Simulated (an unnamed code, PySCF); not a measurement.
3-hydroxypropanenitrile (C3H5NO), SMILES N#CCCO. Atoms are numbered in the order given.

```xyz
10

N      2.5372     0.2420     0.4014
C      1.4844    -0.1410     0.1114
C      0.1412    -0.5785    -0.2389
C     -0.9362     0.4563     0.1130
O     -2.2145    -0.0196    -0.1770
H      0.1170    -0.7975    -1.3200
H     -0.0824    -1.5220     0.2838
H     -0.9016     0.6568     1.1946
H     -0.7094     1.4122    -0.3959
H     -2.3360    -0.0170    -1.1319
```

Geometry optimised at PBE0-D3(BJ)/def2-SVP. One conformer was computed; it need not be the lowest.

Two levels are set side by side: PBE-D3(BJ)/def2-SVP (unnamed code) and PBE0-D3(BJ)/def2-SVP (unnamed code). Each level has its own optimised geometry; the coordinates shown are those of the second. Frequencies come from the Hessian of PySCF at each geometry. Differences are taken from unrounded values.

| quantity | PBE0-D3(BJ) | PBE-D3(BJ) | PBE-D3(BJ) minus PBE0-D3(BJ) |
|---|---|---|---|
| mean bond length (Å) | 1.213 | 1.223 | 0.010 |
| bond N1–C2 (Å) | 1.157 | 1.171 | 0.014 |
| bond C2–C3 (Å) | 1.455 | 1.460 | 0.004 |
| bond C3–C4 (Å) | 1.535 | 1.548 | 0.014 |
| bond C4–O5 (Å) | 1.395 | 1.408 | 0.013 |
| bond C3–H6 (Å) | 1.103 | 1.112 | 0.009 |
| bond C3–H7 (Å) | 1.102 | 1.110 | 0.009 |
| bond C4–H8 (Å) | 1.101 | 1.109 | 0.009 |
| bond C4–H9 (Å) | 1.106 | 1.116 | 0.010 |
| bond O5–H10 (Å) | 0.963 | 0.975 | 0.012 |
| highest harmonic wavenumber (cm⁻¹) | 3884 | 3704 | -180 |
| mean harmonic wavenumber (cm⁻¹) | 1463 | 1409 | -54 |
| zero-point energy (kcal/mol) | 50.20 | 48.34 | -1.86 |

GGA bonds tend to be longer and softer than those of functionals with exact exchange. Differences between two approximate levels are no errors against the true value.
